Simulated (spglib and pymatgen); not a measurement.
Space group C2/m (No. 12); a = 15.345 Å, b = 4.192 Å, c = 6.990 Å, α = γ = 90.00°, β = 108.61°

```
atom  site  symmetry       x       y       z
----  ----  --------  ------  ------  ------
Tm      4i         m  0.3440  0.0000  0.0628
Tm      4i         m  0.0913  0.5000  0.3910
In      2a       2/m  0.0000  0.0000  0.0000
Ni      4i         m  0.2181  0.0000  0.6380
Ge      4i         m  0.0662  0.0000  0.6627
Ge      4i         m  0.2016  0.0000  0.2644
```

Task: List the strongest reflections for Co Kα radiation (λ = 1.79026 Å).

Result: Simulated powder pattern, Co Kα, λ = 1.79026 Å (kinematic, ideal powder, no thermal factors, no anomalous dispersion; the 30 strongest lines at most, above 1 %, up to 2θ = 90°):

```json
[
 {"2θ (°)": "25.68", "I/Imax (%)": "8.3", "hkl": "(110)"},
 {"2θ (°)": "29.99", "I/Imax (%)": "8.1", "hkl": "(-2 0 2)"},
 {"2θ (°)": "32.80", "I/Imax (%)": "28", "hkl": "(310)"},
 {"2θ (°)": "38.64", "I/Imax (%)": "22", "hkl": "(202)"},
 {"2θ (°)": "39.07", "I/Imax (%)": "18", "hkl": "(-1 1 2)"},
 {"2θ (°)": "39.45", "I/Imax (%)": "75", "hkl": "(311)"},
 {"2θ (°)": "40.69", "I/Imax (%)": "100", "hkl": "(-3 1 2)"},
 {"2θ (°)": "41.03", "I/Imax (%)": "31", "hkl": "(-6 0 1)"},
 {"2θ (°)": "42.61", "I/Imax (%)": "39", "hkl": "(-5 1 1)"},
 {"2θ (°)": "42.79", "I/Imax (%)": "58", "hkl": "(112)"},
 {"2θ (°)": "44.00", "I/Imax (%)": "33", "hkl": "(510)"},
 {"2θ (°)": "44.88", "I/Imax (%)": "22", "hkl": "(-6 0 2)"},
 {"2θ (°)": "47.35", "I/Imax (%)": "16", "hkl": "(-4 0 3)"},
 {"2θ (°)": "47.83", "I/Imax (%)": "20", "hkl": "(003)"},
 {"2θ (°)": "50.56", "I/Imax (%)": "52", "hkl": "(020)"},
 {"2θ (°)": "51.17", "I/Imax (%)": "21", "hkl": "(601)"},
 {"2θ (°)": "65.40", "I/Imax (%)": "13", "hkl": "(222)+(313)"},
 {"2θ (°)": "67.07", "I/Imax (%)": "16", "hkl": "(-6 2 1)"},
 {"2θ (°)": "68.94", "I/Imax (%)": "12", "hkl": "(-1 1 4)"},
 {"2θ (°)": "69.26", "I/Imax (%)": "14", "hkl": "(-9 1 1)"},
 {"2θ (°)": "69.67", "I/Imax (%)": "7.9", "hkl": "(-5 1 4)"},
 {"2θ (°)": "69.89", "I/Imax (%)": "12", "hkl": "(-6 2 2)"},
 {"2θ (°)": "71.78", "I/Imax (%)": "9.4", "hkl": "(-4 2 3)"},
 {"2θ (°)": "72.15", "I/Imax (%)": "12", "hkl": "(023)"},
 {"2θ (°)": "74.80", "I/Imax (%)": "14", "hkl": "(621)"},
 {"2θ (°)": "75.34", "I/Imax (%)": "13", "hkl": "(-9 1 3)"},
 {"2θ (°)": "76.62", "I/Imax (%)": "12", "hkl": "(513)"},
 {"2θ (°)": "87.55", "I/Imax (%)": "8.6", "hkl": "(331)"},
 {"2θ (°)": "88.36", "I/Imax (%)": "12", "hkl": "(-3 3 2)"},
 {"2θ (°)": "89.75", "I/Imax (%)": "7.9", "hkl": "(132)"}
]
```

Structure: Materials Project mp-13511, relaxed with DFT. By spglib and pymatgen, symprec 0.01 Å.
